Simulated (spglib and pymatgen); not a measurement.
Film: Cs2NiAs2, Cmcm (No. 63), a = 7.2203 Å, b = 14.6868 Å, c = 6.1237 Å, α = β = γ = 90.00°.

Substrate: AlN, P6₃mc (No. 186), a = b = 3.1286 Å, c = 5.0170 Å, α = β = 90.00°, γ = 120.00°; face (001).

Find a small coincidence cell for low-index faces of Cs2NiAs2 on AlN (001), and its misfit.

One answer among several that fit: lattice matching after Zur and McGill, cells up to 250 Å², about 3 % in length and 1 % in angle, strain as put on the film; geometry alone, chemistry at the interface ignored.

```
film face  film meshes  substrate meshes  area (Å²)  side 1 (Å)  side 2 (Å)  angle (°)  strain 1 (%)  strain 2 (%)
---------  -----------  ----------------  ---------  ----------  ----------  ---------  ------------  ------------
(100)             none                 –          –           –           –          –             –             –
(010)                3                16      135.6        6.26       21.68       90.0          +2.2          +0.1
(001)             none                 –          –           –           –          –             –             –
(110)                2                12      101.7        6.26       16.26       90.0          +2.2          -0.7
```

AlN: The structure is the DFT-relaxed one (GGA, GGA+U or r2SCAN) of Materials Project entry mp-661.

Coordinates from mp-1206689 of the Materials Project (computed, not measured). (spglib and pymatgen; tolerance 0.01 Å.)
